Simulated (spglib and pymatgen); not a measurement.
# Gd$_{3}$ScS$_{6}$: one structure

Here is the system:

```
CELL_PARAMETERS angstrom
     13.61906     0.00000     0.00000
      0.00000    16.40360     0.00000
      0.00000     0.00000     3.84601
ATOMIC_POSITIONS crystal
  Gd 0.68300 0.85060 0.50000
  Gd 0.31700 0.14940 0.50000
  Gd 0.81700 0.35060 0.00000
  Gd 0.18300 0.64940 0.00000
  Gd 0.24880 0.89820 0.50000
  Gd 0.75120 0.10180 0.50000
  Gd 0.25120 0.39820 0.00000
  Gd 0.74880 0.60180 0.00000
  Gd 0.45370 0.71970 0.50000
  Gd 0.54630 0.28030 0.50000
  Gd 0.04630 0.21970 0.00000
  Gd 0.95370 0.78030 0.00000
  Sc 0.00000 0.50000 0.50000
  Sc 0.50000 0.00000 0.00000
  Sc 0.00000 0.00000 0.50000
  Sc 0.50000 0.50000 0.00000
  S  0.81380 0.71040 0.50000
  S  0.18620 0.28960 0.50000
  S  0.68620 0.21040 0.00000
  S  0.31380 0.78960 0.00000
  S  0.89390 0.24770 0.50000
  S  0.10610 0.75230 0.50000
  S  0.60610 0.74770 0.00000
  S  0.39390 0.25230 0.00000
  S  0.59170 0.57770 0.50000
  S  0.40830 0.42230 0.50000
  S  0.90830 0.07770 0.00000
  S  0.09170 0.92230 0.00000
  S  0.81360 0.47760 0.50000
  S  0.18640 0.52240 0.50000
  S  0.68640 0.97760 0.00000
  S  0.31360 0.02240 0.00000
  S  0.87850 0.88800 0.50000
  S  0.12150 0.11200 0.50000
  S  0.62150 0.38800 0.00000
  S  0.37850 0.61200 0.00000
  S  0.47920 0.89590 0.50000
  S  0.52080 0.10410 0.50000
  S  0.02080 0.39590 0.00000
  S  0.97920 0.60410 0.00000
```

Find the space group, the conventional cell and the occupied Wyckoff positions.

Orthorhombic, point group mmm, Pearson symbol oP40; the primitive cell holds 40 atoms. Sites, in one of the equivalent choices of origin:

Space group Pnnm (No. 58); a = 13.6191 Å, b = 16.4036 Å, c = 3.8460 Å, α = β = γ = 90.00°

```json
[
 {"atom": "Gd", "site": "4g", "symmetry": "..m", "x": "0.1830", "y": "0.6494", "z": "0.0000"},
 {"atom": "Gd", "site": "4g", "symmetry": "..m", "x": "0.2512", "y": "0.3982", "z": "0.0000"},
 {"atom": "Gd", "site": "4g", "symmetry": "..m", "x": "0.0463", "y": "0.2197", "z": "0.0000"},
 {"atom": "Sc", "site": "2d", "symmetry": "..2/m", "x": "0.5000", "y": "0.0000", "z": "0.0000"},
 {"atom": "Sc", "site": "2b", "symmetry": "..2/m", "x": "0.0000", "y": "0.0000", "z": "0.5000"},
 {"atom": "S", "site": "4g", "symmetry": "..m", "x": "0.6862", "y": "0.2104", "z": "0.0000"},
 {"atom": "S", "site": "4g", "symmetry": "..m", "x": "0.3939", "y": "0.2523", "z": "0.0000"},
 {"atom": "S", "site": "4g", "symmetry": "..m", "x": "0.9083", "y": "0.0777", "z": "0.0000"},
 {"atom": "S", "site": "4g", "symmetry": "..m", "x": "0.3136", "y": "0.0224", "z": "0.0000"},
 {"atom": "S", "site": "4g", "symmetry": "..m", "x": "0.1215", "y": "0.1120", "z": "0.5000"},
 {"atom": "S", "site": "4g", "symmetry": "..m", "x": "0.0208", "y": "0.3959", "z": "0.0000"}
]
```

Structure: Materials Project mp-1213337, relaxed with DFT. Analysis: spglib and pymatgen, 0.01 Å.
